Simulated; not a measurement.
Planning a run of the program on GeSe (Pnma). The input:

```yaml
crystal:
  lattice:
    - [10.79, 0.0, 0.0]
    - [0.0, 3.82, 0.0]
    - [0.0, 0.0, 4.38]
  atoms:
    - { symbol: Ge, position: [0.121, 0.75, 0.894] }
    - { symbol: Ge, position: [0.621, 0.75, 0.606] }
    - { symbol: Ge, position: [0.379, 0.25, 0.394] }
    - { symbol: Ge, position: [0.879, 0.25, 0.106] }
    - { symbol: Se, position: [0.852, 0.75, 0.497] }
    - { symbol: Se, position: [0.352, 0.75, 0.003] }
    - { symbol: Se, position: [0.648, 0.25, 0.997] }
    - { symbol: Se, position: [0.148, 0.25, 0.503] }
kpoints:
  mp_grid: { grid: [2, 4, 4] }
hamiltonian:
  xc: pbe
scf:
  occupations: { method: fixed }
gw:
  n_empty_bands: 293
  ecut_chi: 150
  qp_bands: [v1, c1]
  qp_kpoints: []
  bse:
    transition_bands: [v12, c6]
    qp_source: scissors
    spin: singlet
    broadening: 0.15
    e_max: 7
    de: 0.05
    n_excitons: 12
    scissors: 0.0
```

The database entry behind the starting cell differs from later determinations by our own check (about 0.3 % short), so it need not match the best structure at ambient conditions.

```sh
dft run input.yaml --threads 3 --pin off --max-ram 64512MiB --backend cuda --events-out ev --progress --plain --runs-dir out --devices 1 --max-vram 24GiB  # rebuilt from the run's record
```

**Question.** Estimate wall time and host memory on 1 × NVIDIA H100 80GB HBM3 (shared by 3 runs) with 3 threads of AMD EPYC 7R13 (Zen 3), shared host.

It took 31 s; on shared hardware allow 15 s to 62 s. Peak host memory was 2.3 GiB. The sizes that set the cost: 3547 plane waves a state, 18 irreducible k points, 353 bands summed, 763 plane waves in the screening, 2400 rows in the electron-hole matrix and 6 SCF cycles.

The kernel grows as the square of the matrix size, and full diagonalisation as its cube.

[Paths, hosts, dates, memory and timing lines, banners, echoed tables and standing remarks are left out of the program output.]

[Logs are printed without paths, hosts, clocks, repeated set-up lines and the standing remarks that a program may print on its own settings, such as how far it seeks lower states.]

[Runs of the session that timed out or met a known fault of the program may be left out.]

[Cells called generated may have been cut or substituted from an entry of the Crystallography Open Database or the Materials Project.]

[Hosts, paths, dates, database ids (printed as entryN), source tags and the programs' standing remarks are cut or masked in the printed files.]
